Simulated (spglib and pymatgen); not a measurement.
```
CELL_PARAMETERS angstrom
      9.76421     0.00000     0.00000
      0.00000     7.06149     0.00000
      0.00000     0.00000    12.53190
ATOMIC_POSITIONS crystal
  Rb 0.96178 0.75000 0.83201
  Rb 0.03822 0.25000 0.16799
  Rb 0.53822 0.25000 0.33201
  Rb 0.46178 0.75000 0.66799
  Rb 0.84565 0.25000 0.60517
  Rb 0.15435 0.75000 0.39483
  Rb 0.65435 0.75000 0.10517
  Rb 0.34565 0.25000 0.89483
  Mo 0.24565 0.75000 0.07338
  Mo 0.75435 0.25000 0.92662
  Mo 0.25435 0.25000 0.57338
  Mo 0.74565 0.75000 0.42662
  S  0.66063 0.99968 0.85556
  S  0.33937 0.00032 0.14444
  S  0.83937 0.00032 0.35556
  S  0.16063 0.99968 0.64444
  S  0.16063 0.50032 0.64444
  S  0.83937 0.49968 0.35556
  S  0.33937 0.49968 0.14444
  S  0.66063 0.50032 0.85556
  S  0.47547 0.25000 0.60533
  S  0.52453 0.75000 0.39467
  S  0.02453 0.75000 0.10533
  S  0.97547 0.25000 0.89467
  S  0.21319 0.25000 0.40185
  S  0.78681 0.75000 0.59815
  S  0.28681 0.75000 0.90185
  S  0.71319 0.25000 0.09815
```

### Question
Convert this structure to an XYZ file.

### Answer

```xyz
28
Lattice="9.7642 0.0000 0.0000 0.0000 7.0615 0.0000 0.0000 0.0000 12.5319" Properties=species:S:1:pos:R:3 pbc="T T T"
Rb     9.3910     5.2961    10.4267
Rb     0.3732     1.7654     2.1052
Rb     5.2553     1.7654     4.1607
Rb     4.5089     5.2961     8.3712
Rb     8.2571     1.7654     7.5839
Rb     1.5071     5.2961     4.9480
Rb     6.3892     5.2961     1.3180
Rb     3.3750     1.7654    11.2139
Mo     2.3986     5.2961     0.9196
Mo     7.3656     1.7654    11.6123
Mo     2.4835     1.7654     7.1855
Mo     7.2807     5.2961     5.3464
S      6.4505     7.0592    10.7218
S      3.3137     0.0023     1.8101
S      8.1958     0.0023     4.4558
S      1.5684     7.0592     8.0761
S      1.5684     3.5330     8.0761
S      8.1958     3.5285     4.4558
S      3.3137     3.5285     1.8101
S      6.4505     3.5330    10.7218
S      4.6426     1.7654     7.5859
S      5.1216     5.2961     4.9460
S      0.2395     5.2961     1.3200
S      9.5247     1.7654    11.2119
S      2.0816     1.7654     5.0359
S      7.6826     5.2961     7.4960
S      2.8005     5.2961    11.3019
S      6.9637     1.7654     1.2300
```

The structure is the DFT-relaxed one (GGA, GGA+U or r2SCAN) of Materials Project entry mp-18612. (spglib and pymatgen; tolerance 0.01 Å.)
